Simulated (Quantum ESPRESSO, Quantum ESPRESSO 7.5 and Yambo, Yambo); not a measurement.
## How the form of the self-energy moves the gap of InP (F-43m)

Aim: compare treatments of exchange, screening and correlation for the gap of InP (F-43m).

Main program and level: Quantum ESPRESSO 7.5 and Yambo 5.3.0; PBE and many-body steps on it, plane waves.

The database entry behind the starting cell differs from later determinations by our own check (0.1 to 0.3 % short, probably kX units), so it need not match the best structure at ambient conditions.

### 1. The structure

Symmetry: F-43m, No. 216, cubic system. Conventional cell: a = 5.861 Å, b = 5.861 Å, c = 5.861 Å, α = 90.00°, β = 90.00°, γ = 90.00°. Nearest to In lie 4 P at 2.54 Å. Nearest to P lie 4 In at 2.54 Å. Farther neighbours are not listed.

The cell and positions come from the Crystallography Open Database and are kept as given unless a step says otherwise.

### 2. Empty states on the mesh, 4×4×4 mesh, 332 bands

This step: Quantum ESPRESSO 7.5; DFT, PBE, plane waves, norm-conserving pseudopotentials.

The sums over transitions need many empty states on a uniform mesh; this step solves for them.

Contents of pw.in:

```
&control
  calculation = 'nscf'
  prefix = 'x'
  outdir = 'o'
  pseudo_dir = 'pseudo'
/
&system
  ibrav = 0
  nat = 2
  ntyp = 2
  ecutwfc = 62.0
  nbnd = 332
  force_symmorphic = .true.
/
&electrons
  conv_thr = 1e-9
  electron_maxstep = 80
  diago_full_acc = .true.
  diago_thr_init = 5e-6
/
ATOMIC_SPECIES
  In 114.82 In.upf
  P 30.974 P.upf
CELL_PARAMETERS angstrom
  -0.0000000000 2.9305000000 2.9305000000
  2.9305000000 -0.0000000000 2.9305000000
  2.9305000000 2.9305000000 -0.0000000000
ATOMIC_POSITIONS crystal
  In 0.0000000000 0.0000000000 0.0000000000
  P 0.2500000000 0.2500000000 0.2500000000
K_POINTS automatic
  4 4 4 0 0 0
```

On the command line:

```bash
$ OMP_NUM_THREADS=1 mpirun -n 4 pw.x -nk 4 -in pw.in > pw.out
```

Output:

```text
Program PWSCF v.7.5 starts

     This program is part of the open-source Quantum ESPRESSO suite
     for quantum simulation of materials; please cite
         "P. Giannozzi et al., J. Phys.:Condens. Matter 21 395502 (2009);
         "P. Giannozzi et al., J. Phys.:Condens. Matter 29 465901 (2017);
         "P. Giannozzi et al., J. Chem. Phys. 152 154105 (2020);
     in publications or presentations arising from this work. More details at

     Atomic positions and unit cell read from directory:
     o/x.save/

     Message from routine setup:
[...]
65.9107  66.1330  66.1330  67.2685  68.0625  68.0625  70.5456  70.5456
     [... 30 further rows ...]
   191.5040 191.6628 191.6628 192.0017 192.0063 192.3154 192.3252 192.3252
   192.9527 192.9527 194.0288 194.1056

          k = 0.3536 0.0000 0.0000 (  2826 PWs)   bands (ev):

     [... further k-points ...]

     highest occupied, lowest unoccupied level (ev):     7.1482    7.8576

     XML data file, pseudopotentials, collected wavefunctions

=------------------------------------------------------------------------------=
   JOB DONE.
=------------------------------------------------------------------------------=
```

Run time: 29 s. Hardware: 4 MPI ranks of Arm Neoverse V1, shared host; peak memory 0.55 GiB.

Numbers from this step:

| Quantity | Value |
| --- | --- |
| gap | 0.7094 eV |
| k of the valence top | 0, 0, 0 |
| k of the conduction bottom | 0, 0, 0 |
| least direct gap | 0.7094 eV |
| k points computed | 8 |
| lowest point of the top converged band, above the valence top | 186.6966 eV |

On this mesh the gap is 0.709 eV.

The density comes from a self-consistent run that is not shown.

### 3. Conversion and set-up

This step: Yambo 5.3.0; conversion and set-up on PBE, plane waves, norm-conserving pseudopotentials.

The states are converted to the many-body program's format and the q mesh is built.

On the command line:

```bash
$ (cd o/x.save; p2y > p2y.log; mv SAVE ../..); yambo > setup.log
```

Output:

```text
 Yambo, version 5.3.0

 [02] CORE Variables Setup
 =========================

  [02.01] Unit cells
  ==================

  Cell kind             :  FCC
  Atoms in the cell     :  In  P
  number of In atoms    :  1
  number of P  atoms    :  1

  List of atomic masses
  Mass of In    :  114.8200
  Mass of P     :  30.97400

  List of atomic coordinates    : [cc]
  In1       :  0.000000  0.000000  0.000000  order 1
  P1       :  2.768921  2.768921  2.768921  order 2

  Alat factors          :  5.537842  5.537842  5.537842 [a.u.]
  Direct lattice volume :  339.6658 [a.u.]
[...]
==========================================

 IBZ Q-points                                      :   8
 BZ  Q-points                                      :   64

 K/Q-points units:
 rlu = crystal or reduced units; cc = cartesian coordinates; iku = interal k-units

 Q [1]          [rlu]:  0.000000  0.000000  0.000000
 Q [2]          [rlu]:  0.54193E-16  0.26437E-16  0.25000
 Q [3]          [rlu]: -0.10839E-15 -0.52875E-16 -0.50000
[...]
Q [7]          [rlu]: -0.17475E-18 -0.50000     -0.50000
 Q [8]          [rlu]:  0.250000 -0.500000 -0.250000

  [03.01] X indexes
  =================

   [03.01.01] Sigma indexes
   ========================

 [06] Game Over & Game summary
```

### 4. G0W0, Godby-Needs plasmon pole

G0W0 replaces the xc potential by the self-energy, built once from these orbitals. Only a window of levels is corrected, while the sums run over the empty bands that the input names.

This step: G0W0 on PBE, plane waves, norm-conserving pseudopotentials.

Contents of gw2.in:

```
HF_and_locXC
gw0
dyson
ppa
em1d
rim_cut
RandQpts= 1000000
RandGvec= 1 RL
EXXRLvcs= 62 Ry
VXCRLvcs= 248 Ry
Chimod= "HARTREE"
% BndsRnXp
 1 | 140 |
%
NGsBlkXp= 10.5 Ry
% LongDrXp
 1 | 1 | 1 |
%
% GbndRnge
 1 | 140 |
%
DysSolver= "n"
ExtendOut
PPAPntXp= 27.21138 eV
% QPkrange
 1 | 1 | 8 | 11 |
%
```

On the command line:

```bash
$ OMP_NUM_THREADS=1 mpirun -n 4 yambo -F gw2.in -J gw2 -C gw2 > gw2.log
```

Output:

```text
 Yambo, version 5.3.0

 [02] CORE Variables Setup
 =========================

  [... cell, symmetries and grids as in the set-up ...]

  [02.05] Energies & Occupations
  ==============================

  [X] === General ===
  [X] Electronic Temperature                        :  0.000000  0.000000 [eV K]
  [X] Bosonic    Temperature                        :  0.000000  0.000000 [eV K]
  [X] Finite Temperature mode                       : no
  [X] El. density                                   :  0.35762E+24 [cm-3]
  [X] Fermi Level                                   :  7.148157 [eV]

  [X] === Gaps and Widths ===
  [X] Conduction Band Min                           :  0.709393 [eV]
  [X] Valence Band Max                              :  0.000000 [eV]
  [X] Filled Bands                                  :   9
  [X] Empty Bands                                   :    10   332
  [X] Direct Gap                                    :  0.709393 [eV]
  [X] Direct Gap localized at k                     :  1
  [X] Indirect Gap                                  :  0.709393 [eV]
  [X] Indirect Gap between kpts                     :  1  1
  [X] Last valence band width                       :  2.910625 [eV]
  [X] 1st conduction band width                     :  3.585714 [eV]

 [03] Transferred momenta grid and indexing
 ==========================================

 IBZ Q-points                                      :   8
 BZ  Q-points                                      :   64

 K/Q-points units:
 rlu = crystal or reduced units; cc = cartesian coordinates; iku = interal k-units

 Q [1]          [rlu]:  0.000000  0.000000  0.000000
 Q [2]          [rlu]:  0.54193E-16  0.26437E-16  0.25000
 Q [3]          [rlu]: -0.10839E-15 -0.52875E-16 -0.50000
 Q [4]          [rlu]:  0.87374E-19  0.25000      0.25000
 Q [5]          [rlu]:  0.23853E-16  0.25000      0.50000
 Q [6]          [rlu]:  0.44978E-16  0.25000     -0.25000
 Q [7]          [rlu]: -0.17475E-18 -0.50000     -0.50000
 Q [8]          [rlu]:  0.250000 -0.500000 -0.250000

 [04] Coloumb potential Random Integration (RIM)
 ===============================================

  [04.01] RIM initialization
  ==========================

  * Diagonal components only detected *

  8 x (sBL volume)        :  0.091285 [a.u.]
  sBZ random points       :  1000000
  Points outside the sBZ  :   7999624
  RL volume               :  0.730277 [a.u.]
  Integrated volume       :  0.730312 [a.u.]

  [04.02] RIM integrals
  =====================

  Gamma point sphere radius             :  0.081674 [a.u.]
  Points outside the sphere             :   799635
  [Int_sBZ(q=0) 1/q^2]*(Vol_sBZ)^(-1/3) =:  7.763403
                                 should be <:  7.795600

  Summary of Coulomb integrals for non-metallic bands |Q|[au] RIM/Bare

  Q [1] 0.100000E-4 0.995870 * Q [2] 0.245646 1.064378
  Q [4] 0.283648 1.062979 * Q [6] 0.401138 1.025806
  Q [5] 0.470377 1.018843 * Q [3] 0.491292 1.016674
  Q [7] 0.567295 1.013309 * Q [8] 0.634256 1.010147

 [WARNING] [Xp] User bands 1-140 break level degeneracy

 [05] Dipoles
 ============

  [05.01] Setup: observables and procedures
  =========================================

 [06] Dynamic Dielectric Matrix (PPA)
 ====================================

 [WR./gw2//ndb.pp]---------------------------------------------------------------
  Brillouin Zone Q/K grids (IBZ/BZ)                :    8   64    8   64
  RL vectors                                       :   3479 [WF]
  Coulomb cutoff potential                         : none
  Electronic Temperature                           :  0.000000 [K]
  Bosonic    Temperature                           :  0.000000 [K]
  PPA    diel. fun.  energies                      : Perdew, Burke & Ernzerhof(X)+Perdew, Burke & Ernzerhof(C)
  wavefunctions                                    : Perdew, Burke & Ernzerhof(X)+Perdew, Burke & Ernzerhof(C)
  Global Gauge                                     : length
  X matrix size                                    :  181
  X band range                                     :    1  140
  X e/h energy range                               : -1.000000 -1.000000 [eV]
  X Time ordering                                  : R
  X Hxc Kernel                                     : HARTREE
  X Drude frequency                                :  0.000000  0.000000
  X poles                                          :  100.0000 [o/o]
  RL vectors in the sum                            :   3479
  [r,Vnl] included                                 : yes
  Field direction                                  :  0.577350E-5  0.577350E-5  0.577350E-5
  BZ energy Double Grid                            : no
  BZ energy DbGd points                            : 0
  BZ Q point size factor                           : -1.000000
  X Optical Averaged directions                    : none

 [07] Local Exchange-Correlation + Non-Local Fock
 ================================================

 [VXC] Plane waves :  22227
 [EXS] Plane waves :  2837

 QP @ state[ 1 ] K range:  1  1
 QP @ state[ 1 ] b range:   8  11

 [xc] Functional : Perdew, Burke & Ernzerhof(X)+Perdew, Burke & Ernzerhof(C)
 [xc] LIBXC used to calculate xc functional
  PP Number of Atomic Species                      :  2
  NLCC RL compoments                               :  22227
  PP Number of Atomic Species                      :  2
  NLCC RL compoments                               :  22227

 [xc] E_xc :  -9.123540 [Ha]
      E_xc :  -18.24708 [Ry]

  Local XC kind (lXC) : Perdew, Burke & Ernzerhof(X)+Perdew, Burke & Ernzerhof(C)
  Non-Local XC kind (nlXC) : Hartree-Fock

  Corrections @ K [1] :  [eV]
 <8|nlXC|8> = -14.09355 -0.68615E-17 <8|lXC|8> = -12.52831  0.000000
 <9|nlXC|9> = -14.09363 -0.78325E-17 <9|lXC|9> = -12.52831  0.000000
 <10|nlXC|10> = -7.566941  0.14123E-17 <10|lXC|10> = -11.29083  0.000000
 <11|nlXC|11> = -6.418432 -0.16616E-17 <11|lXC|11> = -10.21593  0.000000

 [08] Dyson equation: Newton solver
 ==================================

  [08.01] G0W0 (W PPA)
  ====================

  [  GW  ] Bands range     :    1  140
  [GW/PPA] G damping       :  0.100000 [eV]

  QP @ state[ 1 ] K range:  1  1
  QP @ state[ 1 ] b range:   8  11

   Sc/G bands                                       :    1  140
   Sc/G damping                                     :  0.100000 ev
   Sc bands terminator                              : no
   Sx RL components                                 :  2837

   QP @ state[ 1 ] K range                          :  1  1
   QP @ state[ 1 ] b range                          :   8  11
   GF energies kind                                 : Perdew, Burke & Ernzerhof(X)+Perdew, Burke & Ernzerhof(C)
   GF WF`s kind                                     : Perdew, Burke & Ernzerhof(X)+Perdew, Burke & Ernzerhof(C)
   Xs energies kind                                 : Perdew, Burke & Ernzerhof(X)+Perdew, Burke & Ernzerhof(C)
   Xs WF`s kind                                     : Perdew, Burke & Ernzerhof(X)+Perdew, Burke & Ernzerhof(C)

 [11] Game Over & Game summary
```

Numbers from this step:

* G0W0 gap on the points computed: 1.053 eV
* starting gap on the mesh: 0.7094 eV
* k of the valence top: 0, 0, 0
* k of the conduction bottom: 0, 0, 0
* least direct G0W0 gap on the computed points: 1.053 eV
* Z at the valence top: 0.7821
* Z at the conduction bottom: 0.7939

The gap on the mesh goes from 0.71 eV to 1.05 eV, a correction of +0.34 eV.

### 5. One-shot COHSEX

This step: one-shot COHSEX on PBE, plane waves, norm-conserving pseudopotentials.

Contents of gw4.in:

```
HF_and_locXC
gw0
dyson
cohsex
em1s
rim_cut
RandQpts= 1000000
RandGvec= 1 RL
EXXRLvcs= 62 Ry
VXCRLvcs= 248 Ry
Chimod= "HARTREE"
% BndsRnXs
 1 | 140 |
%
NGsBlkXs= 10.5 Ry
% LongDrXs
 1 | 1 | 1 |
%
% GbndRnge
 1 | 140 |
%
DysSolver= "n"
ExtendOut
% QPkrange
 1 | 1 | 8 | 11 |
%
```

On the command line:

```bash
$ OMP_NUM_THREADS=1 mpirun -n 4 yambo -F gw4.in -J gw4 -C gw4 > gw4.log
```

Output:

```text
 Yambo, version 5.3.0

 [02] CORE Variables Setup
 =========================

  [... cell, symmetries and grids as in the set-up ...]

  [02.05] Energies & Occupations
  ==============================

  [X] === General ===
  [X] Electronic Temperature                        :  0.000000  0.000000 [eV K]
  [X] Bosonic    Temperature                        :  0.000000  0.000000 [eV K]
  [X] Finite Temperature mode                       : no
  [X] El. density                                   :  0.35762E+24 [cm-3]
  [X] Fermi Level                                   :  7.148157 [eV]

  [X] === Gaps and Widths ===
  [X] Conduction Band Min                           :  0.709393 [eV]
  [X] Valence Band Max                              :  0.000000 [eV]
  [X] Filled Bands                                  :   9
  [X] Empty Bands                                   :    10   332
  [X] Direct Gap                                    :  0.709393 [eV]
  [X] Direct Gap localized at k                     :  1
  [X] Indirect Gap                                  :  0.709393 [eV]
  [X] Indirect Gap between kpts                     :  1  1
  [X] Last valence band width                       :  2.910625 [eV]
  [X] 1st conduction band width                     :  3.585714 [eV]

 [03] Transferred momenta grid and indexing
 ==========================================

 IBZ Q-points                                      :   8
 BZ  Q-points                                      :   64

 K/Q-points units:
 rlu = crystal or reduced units; cc = cartesian coordinates; iku = interal k-units

 Q [1]          [rlu]:  0.000000  0.000000  0.000000
 Q [2]          [rlu]:  0.54193E-16  0.26437E-16  0.25000
 Q [3]          [rlu]: -0.10839E-15 -0.52875E-16 -0.50000
[...]
BZ Q point size factor                           : -1.000000
  X Optical Averaged directions                    : none

 [07] Local Exchange-Correlation + Non-Local Fock
 ================================================

 [VXC] Plane waves :  22227
 [EXS] Plane waves :  2837

 QP @ state[ 1 ] K range:  1  1
 QP @ state[ 1 ] b range:   8  11

 [xc] Functional : Perdew, Burke & Ernzerhof(X)+Perdew, Burke & Ernzerhof(C)
 [xc] LIBXC used to calculate xc functional
  PP Number of Atomic Species                      :  2
  NLCC RL compoments                               :  22227
  PP Number of Atomic Species                      :  2
  NLCC RL compoments                               :  22227

 [xc] E_xc :  -9.123540 [Ha]
      E_xc :  -18.24708 [Ry]

  Local XC kind (lXC) : Perdew, Burke & Ernzerhof(X)+Perdew, Burke & Ernzerhof(C)
  Non-Local XC kind (nlXC) : Hartree-Fock

  Corrections @ K [1] :  [eV]
 <8|nlXC|8> = -14.09355 -0.68615E-17 <8|lXC|8> = -12.52831  0.000000
 <9|nlXC|9> = -14.09363 -0.78325E-17 <9|lXC|9> = -12.52831  0.000000
 <10|nlXC|10> = -7.566941  0.14123E-17 <10|lXC|10> = -11.29083  0.000000
 <11|nlXC|11> = -6.418432 -0.16616E-17 <11|lXC|11> = -10.21593  0.000000

 [08] Dyson equation: Newton solver
 ==================================

 [Newton] Sc step       :  0.100000 [eV]
 [Newton] Sc steps      :  1

  [08.01] G0W0 (COHSEX)
  =====================

  [  GW  ] Bands range     :   1  11

  QP @ state[ 1 ] K range:  1  1
  QP @ state[ 1 ] b range:   8  11

   Sc Empty Bands                                   : no
   Sc bands terminator                              : no
   Sx RL components                                 :  2837

   QP @ state[ 1 ] K range                          :  1  1
   QP @ state[ 1 ] b range                          :   8  11
   GF WF`s kind                                     : Perdew, Burke & Ernzerhof(X)+Perdew, Burke & Ernzerhof(C)
   Xs energies kind                                 : Perdew, Burke & Ernzerhof(X)+Perdew, Burke & Ernzerhof(C)
   Xs WF`s kind                                     : Perdew, Burke & Ernzerhof(X)+Perdew, Burke & Ernzerhof(C)

 [11] Game Over & Game summary
```

Numbers from this step:

```yaml
quasiparticle_gap_on_the_points_computed: 1.341 eV
starting_gap_on_the_mesh: 0.7094 eV
k_of_the_valence_top: 0, 0, 0
k_of_the_conduction_bottom: 0, 0, 0
least_direct_quasiparticle_gap_on_the_computed_points: 1.341 eV
z_at_the_valence_top: 1
z_at_the_conduction_bottom: 1
```

Against G0W0 in Yambo (4×4×4 mesh, 140 bands, screening to 142.9 eV, Godby-Needs plasmon pole), the gap moves by +0.288 eV.

### 6. One-shot Hartree-Fock

This step: one-shot Hartree-Fock on PBE, plane waves, norm-conserving pseudopotentials.

Contents of gw5.in:

```
HF_and_locXC
rim_cut
RandQpts= 1000000
RandGvec= 1 RL
EXXRLvcs= 62 Ry
VXCRLvcs= 248 Ry
% QPkrange
 1 | 1 | 8 | 11 |
%
```

On the command line:

```bash
$ OMP_NUM_THREADS=1 mpirun -n 4 yambo -F gw5.in -J gw5 -C gw5 > gw5.log
```

Output:

```text
 Yambo, version 5.3.0

 [02] CORE Variables Setup
 =========================

  [... cell, symmetries and grids as in the set-up ...]

  [02.05] Energies & Occupations
  ==============================

  [X] === General ===
  [X] Electronic Temperature                        :  0.000000  0.000000 [eV K]
  [X] Bosonic    Temperature                        :  0.000000  0.000000 [eV K]
  [X] Finite Temperature mode                       : no
  [X] El. density                                   :  0.35762E+24 [cm-3]
[...]
NLCC RL compoments                               :  22227
  PP Number of Atomic Species                      :  2
  NLCC RL compoments                               :  22227

 [xc] E_xc :  -9.123540 [Ha]
      E_xc :  -18.24708 [Ry]

  Local XC kind (lXC) : Perdew, Burke & Ernzerhof(X)+Perdew, Burke & Ernzerhof(C)
  Non-Local XC kind (nlXC) : Hartree-Fock

  Corrections @ K [1] :  [eV]
 <8|nlXC|8> = -14.09355 -0.68615E-17 <8|lXC|8> = -12.52831  0.000000
 <9|nlXC|9> = -14.09363 -0.78325E-17 <9|lXC|9> = -12.52831  0.000000
 <10|nlXC|10> = -7.566941  0.14123E-17 <10|lXC|10> = -11.29083  0.000000
 <11|nlXC|11> = -6.418432 -0.16616E-17 <11|lXC|11> = -10.21593  0.000000

 [08] Game Over & Game summary
```

Numbers from this step:

| Quantity | Value |
| --- | --- |
| quasiparticle gap on the mesh | 5.999 eV |
| starting gap on the mesh | 0.7094 eV |
| k of the valence top | 0, 0, 0 |
| k of the conduction bottom | 0, 0, 0 |
| least direct quasiparticle gap on the computed points | 5.999 eV |

Against G0W0 in Yambo (4×4×4 mesh, 140 bands, screening to 142.9 eV, Godby-Needs plasmon pole), the gap moves by +4.945 eV.

### 7. Side by side

| run | mesh | bands | screening cutoff (eV) | DFT gap (eV) | gap on the mesh (eV) | direct (eV) |
| --- | --- | --- | --- | --- | --- | --- |
| G0W0, Godby-Needs plasmon pole | 4×4×4 | 140 | 142.9 | 0.709 | 1.053 | 1.053 |
| one-shot COHSEX | 4×4×4 | 140 | 142.9 | 0.709 | 1.341 | 1.341 |
| one-shot Hartree-Fock | 4×4×4 | - | - | 0.709 | 5.999 | 5.999 |

### 8. Outcome

| Quantity | Value |
| --- | --- |
| G0W0, Godby-Needs plasmon pole | 1.053 eV |
| one-shot COHSEX | 1.341 eV |
| one-shot Hartree-Fock | 5.999 eV |
| known limits | not at the basis limit; exchange with frozen shells missing; no spin-orbit coupling; coarse k mesh |

In words: One-shot COHSEX: +0.288 eV against G0W0, Godby-Needs plasmon pole. One-shot Hartree-Fock: +4.945 eV against G0W0, Godby-Needs plasmon pole. Bare exchange alone opens the gap to 6.00 eV; against G0W0, correlation takes back 4.95 eV. Static COHSEX lies above G0W0: it lacks the factor Z and overstates the Coulomb hole of the filled states. Bands and cutoff are finite, so the gap is not at the basis limit. The miss can reach some tenths of an eV and take either sign; the mesh is an error of its own. The 4×4×4 mesh is coarse for this cell, which bears on the long-range parts of exchange and screening. The norm-conserving file of at least one element keeps a d shell over frozen s and p shells of the same row. Exchange with those shells is missing from the self-energy, an error of 0.3 to 0.9 eV in cases checked, whose sign depends on which edge lies on those atoms. The many-body steps are scalar-relativistic: spin-orbit coupling is not in them.

[Paths, hosts, dates, memory and timing lines, banners, echoed tables and standing remarks are left out of the program output.]

[Logs are printed without paths, hosts, clocks, repeated set-up lines and the standing remarks that a program may print on its own settings, such as how far it seeks lower states.]

[Runs of the session that timed out or met a known fault of the program may be left out.]

[Hosts, paths, dates, database ids (printed as entryN), source tags and the programs' standing remarks are cut or masked in the printed files.]
